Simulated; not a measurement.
Troubleshooting the program: a failed run on ZnSiP₂ (I-42d, 8 atoms in the cell). The aim is a self-consistent single point with DFT, PBE, plane waves, default PAW files.

Cell that was meant: a = 6.5774 Å, b = 6.5774 Å, c = 6.5774 Å, α = 130.65°, β = 130.65°, γ = 72.37°.

Part of the input:

```yaml
    - [-2.745900, 2.745900, 5.308740]
    - [2.745900, -2.745900, 5.308740]
    - [2.745900, 2.745900, -5.308740]
 atoms:
    - { symbol: Zn, position: [0.000000, 0.000000, 0.000000] }
    - { symbol: Zn, position: [0.750000, 0.250000, 0.500000] }
    - { symbol: Si, position: [0.500000, 0.500000, 0.000000] }
```

Output (repeated stretches shortened):

```
Error: YAML parse error: error: line 2 column 3: crystal: missing field `atoms` (a structure is typed as `lattice` and `atoms`, a molecule's as `atoms` in Å alone, or read from a run's directory, `checkpoint`)
 --> <input>:2:3
  |
1 | crystal:
2 |   lattice:
  |   ^ crystal: missing field `atoms` (a structure is typed as `lattice` and `atoms`, a molecule's as `atoms` in Å alone, or read from a run's directory, `checkpoint`)
3 |     - [-2.745900, 2.745900, 5.308740]
4 |     - [2.745900, -2.745900, 5.308740]
  |
```

Task: Read the log: what does the program object to, and what is the fix?

Result: The fault is broken indentation. In YAML the indentation decides which section a key belongs to. To fix it, restore the indentation. The program stopped before any SCF iteration.

The sound input it was made from differs as follows (other fixes are possible):
```diff
- atoms:
+  atoms:
```

With that input, the run converged in 7 iterations: free energy E − TS (on the zero of these files) -10935.0242 eV; top of the valence band (on the code's own zero) 6.20 eV; gap on the k-point mesh 1.40 eV; pressure -2.65 GPa; largest force (vector length) 0.024 eV/Å (DFT, PBE, plane waves, default PAW files).

On the sound input: the starting cell has typed, rounded lattice constants, without a prior relaxation at this level. Its lattice was rescaled by a random factor within 2.5 % of one. The program's pressure includes its estimate of the finite-basis (Pulay) stress.
